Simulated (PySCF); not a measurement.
Gas-phase reaction: TiCl4 + 2 F2 ⇌ TiF4 + 4 Cl

Energies from PySCF (xtb for GFN2), thermal terms from the rigid-rotor harmonic-oscillator model, ideal gas at 1 bar. † marks an energy on the PBE0/def2-TZVP geometry and frequencies; other levels use their own. CCSD(T) freezes the core. 6-31G* has spherical d functions here. Open shells (unrestricted): Cl (multiplicity 2, electronic degeneracy 6); the rest are closed-shell singlets. GFN2 has no spin-polarisation term. Spin-orbit splitting is ignored; it lowers the true energy and changes the entropy of Cl. B3LYP is the form with VWN-RPA correlation. CCSD(T) isn't extrapolated to the basis-set limit. The harmonic model lacks anharmonicity and excited electronic states, which grow with temperature; levels with a mode under 35 cm⁻¹ are left out. Soft modes under 120 cm⁻¹ make the harmonic entropy rough for TiCl4. Warning, large T1 diagnostic: TiCl4, TiF4 (CCSD(T)/def2-SVP†).

ΔH° and ΔS° at 298 K: B3LYP/def2-TZVP† -354 kJ, 222 J/K; BLYP/def2-TZVP† -314 kJ, 222 J/K; CCSD(T)/def2-SVP† -409 kJ, 222 J/K; GFN2-xTB -411 kJ, 215 J/K; HF/6-31G* -839 kJ, 221 J/K; HF/def2-TZVP† -736 kJ, 222 J/K.

Q: With the heat capacities included, give log10 K (1 bar) at 600, 1000, 1200, 1400, 1600 K from B3LYP/def2-TZVP†, BLYP/def2-TZVP†, CCSD(T)/def2-SVP†, GFN2-xTB, HF/6-31G*, HF/def2-TZVP†.

A: 
```tsv
T (K)	B3LYP/def2-TZVP†	BLYP/def2-TZVP†	CCSD(T)/def2-SVP†	GFN2-xTB	HF/6-31G*	HF/def2-TZVP†
600	42.6	39.0	47.3	47.1	84.7	75.8
1000	30.4	28.2	33.2	32.9	55.6	50.3
1200	27.4	25.6	29.7	29.4	48.4	44.0
1400	25.2	23.7	27.3	26.9	43.2	39.4
1600	23.6	22.3	25.4	25.0	39.3	36.1
```
